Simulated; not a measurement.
**Parameter sweep on MgSn (Pm-3m, 2 atoms in the cell)**

MgSn is taken in the cubic space group Pm-3m (No. 221), the CsCl type structure, Pearson symbol cP2. Conventional cell: a = 3.6232 Å, b = 3.6232 Å, c = 3.6232 Å, α = 90.00°, β = 90.00°, γ = 90.00°. Mg on 1a has 8 Sn at 3.138 Å and 6 Mg at 3.623 Å. Sn on 1b is surrounded by 8 Mg at 3.138 Å and 6 Sn at 3.623 Å. (Neighbours: up to the widest gap in distance over summed covalent radii, below 1.35, at either atom.)

Base run A: LDA (PW92), default PAW files made with PBE, self-consistent single point.

Its settings: kpoints.mp_grid.grid = 9 9 9; hamiltonian.xc = lda; hamiltonian.pseudopotentials = {kind: paw} (the program's default PAW files); scf.occupations.method = cold; scf.occupations.width = 0.2 eV.

The starting cell comes from a database of computed structures (which also holds hypothetical and non-ambient phases and stackings), without a prior relaxation at this level. The program's pressure includes its estimate of the finite-basis (Pulay) stress.

ΔF is the free energy per atom less that of run A. 

Run A gave: pressure (GPa) -2.05; TS (meV/atom) -0.4; k-points 35.

Runs:
- B: kpoints.mp_grid.grid, scf.occupations.width = 6 6 6, 0.03 eV
- C: kpoints.mp_grid.grid, scf.occupations.width = 6 6 6, 0.1 eV
- D: kpoints.mp_grid.grid, scf.occupations.width = 6 6 6, 0.3 eV
- E: kpoints.mp_grid.grid, scf.occupations.width = 7 7 7, 0.03 eV
- F: kpoints.mp_grid.grid, scf.occupations.width = 7 7 7, 0.1 eV
- G: kpoints.mp_grid.grid, scf.occupations.width = 7 7 7, 0.3 eV
- H: kpoints.mp_grid.grid, scf.occupations.width = 9 9 9, 0.03 eV
- I: kpoints.mp_grid.grid, scf.occupations.width = 9 9 9, 0.1 eV
- J: kpoints.mp_grid.grid, scf.occupations.width = 9 9 9, 0.3 eV
- K: kpoints.mp_grid.grid, scf.occupations.width = 10 10 10, 0.03 eV
- L: kpoints.mp_grid.grid, scf.occupations.width = 10 10 10, 0.1 eV
- M: kpoints.mp_grid.grid, scf.occupations.width = 10 10 10, 0.3 eV

Problem. What does run K change against A?

Solution. The free energy rises by 6.6 meV/atom and the pressure stays at -2.05 GPa.

Problem. What does run B change against A?

Solution. The free energy rises by 23.5 meV/atom and the pressure goes from -2.05 to -1.79 GPa.

Problem. What does run D change against A?

Solution. The free energy goes up by 22.0 meV/atom and the pressure moves little (-2.05 to -2.00 GPa).

| run | ΔF (meV/atom) | pressure (GPa) | TS (meV/atom) | k-points |
|---|---|---|---|---|
| A | 0.00 | -2.05 | -0.4 | 35 |
| B | 23.5 | -1.79 | 0.2 | 20 |
| C | 22.9 | -1.87 | 0.5 | 20 |
| D | 22.0 | -2.00 | 5.7 | 20 |
| E | 11.2 | -2.32 | 0.4 | 20 |
| F | 10.6 | -2.32 | 1.7 | 20 |
| G | 8.1 | -2.35 | 3.2 | 20 |
| H | -0.09 | -2.05 | 0.0 | 35 |
| I | -0.04 | -2.05 | -0.1 | 35 |
| J | 0.76 | -2.11 | -3.4 | 35 |
| K | 6.6 | -2.05 | 0.0 | 56 |
| L | 7.1 | -2.03 | -0.6 | 56 |
| M | 6.7 | -2.16 | 2.0 | 56 |

Keys are those of the program.
